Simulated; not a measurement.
Relaxation of In(Me)3(NH3) (ligands placed rigidly round In1: trigonal monopyramidal). Method: PBE0/def2-TZVP with def2 ECPs, restricted.

Input for the program:
```yaml
crystal:
  periodic: [false, false, false]
  atoms:
    - { symbol: In, position_ang: [0.0286, 0.0509, -0.5937] }
    - { symbol: C, position_ang: [0.0286, 0.0509, 1.6405] }
    - { symbol: H, position_ang: [0.9524, 0.4798, 2.0228] }
    - { symbol: H, position_ang: [-0.0604, -0.9635, 2.0256] }
    - { symbol: H, position_ang: [-0.8039, 0.6368, 2.0261] }
    - { symbol: C, position_ang: [2.2613, 0.0509, -0.5937] }
    - { symbol: H, position_ang: [2.6515, 1.0608, -0.4748] }
    - { symbol: H, position_ang: [2.6475, -0.359, -1.526] }
    - { symbol: H, position_ang: [2.6401, -0.5585, 0.2257] }
    - { symbol: C, position_ang: [-1.0883, 1.9854, -0.5937] }
    - { symbol: H, position_ang: [-0.4772, 2.7786, -0.1669] }
    - { symbol: H, position_ang: [-2.0014, 1.9047, -0.006] }
    - { symbol: H, position_ang: [-1.3586, 2.2751, -1.6065] }
    - { symbol: N, position_ang: [-1.2226, -2.1162, -0.5937] }
    - { symbol: H, position_ang: [-1.7152, -2.2501, 0.2831] }
    - { symbol: H, position_ang: [-0.5812, -2.892, -0.7215] }
    - { symbol: H, position_ang: [-1.9012, -2.1345, -1.3474] }
basis:
  gaussian: { orbitals: def2-TZVP }
hamiltonian:
  xc: pbe0
magnetization:
  spin_polarized: false
relax:
  f_tol: 0.004
  max_steps: 150
  escape_saddle: false
```

Output:

```
[...]
these checks for a lower state are left out or cut short: starts, cluster_reference, orbital_swaps, neighbouring_geometries, increment
integrals: 0.21 GiB planned
1704 factors; their error is unknown
mean field: 1.72 GiB planned
mean field -9966.99997130 eV, -366.2804930701 hartree, gradient 2.3e-5 eV, S^2 0.000000; 0 other end points of the search recorded, 0 dependent functions left out
the calculation of the forces begins
reference -9967.00001247 eV, -366.2804945830 hartree; 29, 29 occupied and 217, 217 virtual orbitals, 1704 factors
relax step  23: F+E_penalty+E_count = -9966.99997130 eV  Δ(F+E_penalty+E_count) = -3.900e-5 eV  max|allowed force component| = 5.386e-3 eV/Å  Δτ_max = 0.0039 Å  (31 SCF iters, accepted)
these checks for a lower state are left out or cut short: starts, cluster_reference, orbital_swaps, neighbouring_geometries, increment
integrals: 0.21 GiB planned
1704 factors; their error is unknown
mean field: 1.72 GiB planned
mean field -9966.99997158 eV, -366.2804930802 hartree, gradient 2.3e-5 eV, S^2 0.000000; 0 other end points of the search recorded, 0 dependent functions left out
the calculation of the forces begins
reference -9967.00001275 eV, -366.2804945932 hartree; 29, 29 occupied and 217, 217 virtual orbitals, 1704 factors
relax step  24: F+E_penalty+E_count = -9966.99997158 eV  Δ(F+E_penalty+E_count) = -2.766e-7 eV  max|allowed force component| = 5.307e-3 eV/Å  Δτ_max = 0.0001 Å  (31 SCF iters, accepted)
these checks for a lower state are left out or cut short: starts, cluster_reference, orbital_swaps, neighbouring_geometries, increment
integrals: 0.21 GiB planned
1704 factors; their error is unknown
mean field: 1.72 GiB planned
mean field -9966.99998021 eV, -366.2804933976 hartree, gradient 2.3e-5 eV, S^2 0.000000; 0 other end points of the search recorded, 0 dependent functions left out
the calculation of the forces begins
reference -9967.00002138 eV, -366.2804949106 hartree; 29, 29 occupied and 217, 217 virtual orbitals, 1704 factors
relax step  25: F+E_penalty+E_count = -9966.99998021 eV  Δ(F+E_penalty+E_count) = -8.637e-6 eV  max|allowed force component| = 7.436e-4 eV/Å  Δτ_max = 0.0042 Å  (30 SCF iters, accepted)
these checks for a lower state are left out or cut short: starts, cluster_reference, orbital_swaps, neighbouring_geometries, increment
integrals: 0.21 GiB planned
1704 factors; their error is unknown
mean field: 1.72 GiB planned
mean field evaluation 192: about -9967.0000 eV, gradient 2.3e-4 eV
mean field -9967.00000144 eV, -366.2804941776 hartree, gradient 2.3e-5 eV, S^2 0.000000; 0 other end points of the search recorded, 0 dependent functions left out
the calculation of the forces begins
reference -9967.00004261 eV, -366.2804956905 hartree; 29, 29 occupied and 217, 217 virtual orbitals, 1704 factors
relax step  26: F+E_penalty+E_count = -9967.00000144 eV  Δ(F+E_penalty+E_count) = -2.122e-5 eV  max|allowed force component| = 4.762e-3 eV/Å  Δτ_max = 0.0211 Å  (29 SCF iters, accepted)
these checks for a lower state are left out or cut short: starts, cluster_reference, orbital_swaps, neighbouring_geometries, increment
integrals: 0.21 GiB planned
1704 factors; their error is unknown
mean field: 1.72 GiB planned
mean field -9966.99998653 eV, -366.2804936298 hartree, gradient 2.3e-5 eV, S^2 0.000000; 0 other end points of the search recorded, 0 dependent functions left out
the calculation of the forces begins
reference -9967.00002770 eV, -366.2804951426 hartree; 29, 29 occupied and 217, 217 virtual orbitals, 1704 factors
relax step  27: F+E_penalty+E_count = -9966.99998653 eV  Δ(F+E_penalty+E_count) = +1.491e-5 eV  max|allowed force component| = 2.551e-2 eV/Å  Δτ_max = 0.0318 Å  (29 SCF iters, rejected (line search))
these checks for a lower state are left out or cut short: starts, cluster_reference, orbital_swaps, neighbouring_geometries, increment
integrals: 0.21 GiB planned
1704 factors; their error is unknown
mean field: 1.72 GiB planned
mean field -9967.00001346 eV, -366.2804946195 hartree, gradient 2.3e-5 eV, S^2 0.000000; 0 other end points of the search recorded, 0 dependent functions left out
the calculation of the forces begins
reference -9967.00005463 eV, -366.2804961323 hartree; 29, 29 occupied and 217, 217 virtual orbitals, 1704 factors
relax step  28: F+E_penalty+E_count = -9967.00001346 eV  Δ(F+E_penalty+E_count) = -1.203e-5 eV  max|allowed force component| = 4.606e-3 eV/Å  Δτ_max = 0.0156 Å  (30 SCF iters, accepted)
these checks for a lower state are left out or cut short: starts, cluster_reference, orbital_swaps, neighbouring_geometries, increment
integrals: 0.21 GiB planned
1704 factors; their error is unknown
mean field: 1.72 GiB planned
mean field -9967.00001550 eV, -366.2804946945 hartree, gradient 2.3e-5 eV, S^2 0.000000; 0 other end points of the search recorded, 0 dependent functions left out
the calculation of the forces begins
reference -9967.00005666 eV, -366.2804962071 hartree; 29, 29 occupied and 217, 217 virtual orbitals, 1704 factors
relax step  29: F+E_penalty+E_count = -9967.00001550 eV  Δ(F+E_penalty+E_count) = -2.040e-6 eV  max|allowed force component| = 8.831e-3 eV/Å  Δτ_max = 0.0168 Å  (30 SCF iters, accepted)
these checks for a lower state are left out or cut short: starts, cluster_reference, orbital_swaps, neighbouring_geometries, increment
integrals: 0.21 GiB planned
1704 factors; their error is unknown
mean field: 1.72 GiB planned
mean field -9967.00002048 eV, -366.2804948774 hartree, gradient 2.3e-5 eV, S^2 0.000000; 0 other end points of the search recorded, 0 dependent functions left out
the calculation of the forces begins
reference -9967.00006164 eV, -366.2804963901 hartree; 29, 29 occupied and 217, 217 virtual orbitals, 1704 factors
relax step  30: F+E_penalty+E_count = -9967.00002048 eV  Δ(F+E_penalty+E_count) = -4.978e-6 eV  max|allowed force component| = 5.677e-3 eV/Å  Δτ_max = 0.0027 Å  (31 SCF iters, accepted)
these checks for a lower state are left out or cut short: starts, cluster_reference, orbital_swaps, neighbouring_geometries, increment
integrals: 0.21 GiB planned
1704 factors; their error is unknown
mean field: 1.72 GiB planned
mean field evaluation 224: about -9966.9693 eV, gradient 4.6e-1 eV
mean field -9967.00002244 eV, -366.2804949493 hartree, gradient 2.3e-5 eV, S^2 0.000000; 0 other end points of the search recorded, 0 dependent functions left out
the calculation of the forces begins
reference -9967.00006360 eV, -366.2804964620 hartree; 29, 29 occupied and 217, 217 virtual orbitals, 1704 factors
relax step  31: F+E_penalty+E_count = -9967.00002244 eV  Δ(F+E_penalty+E_count) = -1.956e-6 eV  max|allowed force component| = 3.054e-3 eV/Å  Δτ_max = 0.0008 Å  (31 SCF iters, accepted)
integrals: 0.21 GiB planned
1704 factors; their error is unknown
mean field: 1.72 GiB planned
mean field -9967.00002244 eV, -366.2804949493 hartree, gradient 2.3e-5 eV, S^2 0.000000; 1 other end points of the search recorded, 0 dependent functions left out
the calculation of the forces begins
reference -9967.00006360 eV, -366.2804964620 hartree; 29, 29 occupied and 217, 217 virtual orbitals, 1704 factors
Total energy: -9967.00006360 eV, -366.2804964620 hartree
Atom 0 at     0.219102     0.362371     0.139363 Å, force    -0.000056     0.001041    -0.000303 eV/Å
Atom 1 at    -0.037933    -0.012931     2.271328 Å, force     0.000068    -0.000555    -0.000217 eV/Å
Atom 2 at     0.440713     0.775290     2.857930 Å, force    -0.000076     0.000133    -0.000145 eV/Å
Atom 3 at     0.416167    -0.961988     2.567582 Å, force    -0.000059     0.000129     0.000041 eV/Å
Atom 4 at    -1.094785    -0.031223     2.549476 Å, force    -0.000016    -0.000061     0.000008 eV/Å
Atom 5 at     2.123188    -0.140483    -0.795362 Å, force     0.000170    -0.000602     0.000196 eV/Å
Atom 6 at     2.865467     0.635083    -0.590377 Å, force    -0.000098    -0.000058     0.000032 eV/Å
Atom 7 at     2.026478    -0.221324    -1.881074 Å, force    -0.000114     0.000033     0.000150 eV/Å
Atom 8 at     2.520745    -1.083065    -0.410455 Å, force     0.000170     0.000073    -0.000209 eV/Å
Atom 9 at    -1.081643     1.813391    -0.837764 Å, force    -0.000171     0.000063     0.000199 eV/Å
Atom 10 at    -0.738036     2.830933    -0.635178 Å, force    -0.000115     0.000073    -0.000095 eV/Å
Atom 11 at    -2.109539     1.737221    -0.474043 Å, force     0.000022     0.000079    -0.000069 eV/Å
Atom 12 at    -1.085781     1.679865    -1.922573 Å, force     0.000123    -0.000154     0.000145 eV/Å
Atom 13 at    -0.983071    -1.625747    -0.625210 Å, force    -0.000933    -0.002443    -0.000351 eV/Å
Atom 14 at    -1.333622    -2.159918     0.161394 Å, force     0.000978     0.001404    -0.003054 eV/Å
Atom 15 at    -0.375379    -2.228250    -1.168047 Å, force    -0.002541     0.001888     0.001692 eV/Å
Atom 16 at    -1.772072    -1.369126    -1.207091 Å, force     0.002649    -0.001043     0.001981 eV/Å
Dipole moment:    -0.430257    -0.711769    -0.273540 e Å
```

Vibrations at the relaxed geometry, end of the output:

```
Atom 10 at    -0.738036     2.830933    -0.635178 Å, force    -0.000119     0.000072    -0.000079 eV/Å
Atom 11 at    -2.109539     1.737221    -0.474043 Å, force     0.000028     0.000139    -0.000044 eV/Å
Atom 12 at    -1.085781     1.679865    -1.922573 Å, force     0.000113    -0.000152     0.000148 eV/Å
Atom 13 at    -0.983071    -1.625747    -0.625210 Å, force    -0.000916    -0.002428    -0.000321 eV/Å
Atom 14 at    -1.333622    -2.159918     0.161394 Å, force     0.000982     0.001426    -0.003005 eV/Å
Atom 15 at    -0.375379    -2.228250    -1.168047 Å, force    -0.002473     0.001889     0.001671 eV/Å
Atom 16 at    -1.772072    -1.369126    -1.207091 Å, force     0.002624    -0.000966     0.001969 eV/Å
Dipole moment:    -0.430256    -0.711769    -0.273541 e Å
Vibrations: 50.43 71.62 71.82 72.01 90.47 90.53 114.05 114.10 125.24 240.96 444.40 444.44 470.86 492.53 492.57 620.14 642.04 642.09 697.67 713.41 713.45 1136.88 1182.90 1182.92 1187.95 1450.02 1450.03 1451.80 1458.43 1458.44 1458.55 1659.47 1659.52 3040.15 3040.16 3041.59 3125.71 3125.73 3126.18 3126.41 3126.68 3126.69 3499.48 3626.13 3626.18 cm⁻¹, zero-point energy 3.892039 eV
```

Outcome: the intended bonds are there, in a shape that is trigonal monopyramidal, N at the apex; minimum. Bonds are judged by distance (1.2 times the sum of covalent radii, 1.32 for bridging hydrogen, 1.5 where pieces are held stiffly; atoms across a flat four-ring of two O, N, S or halogen bridges, and doubly bridged s-block atoms, are not joined).
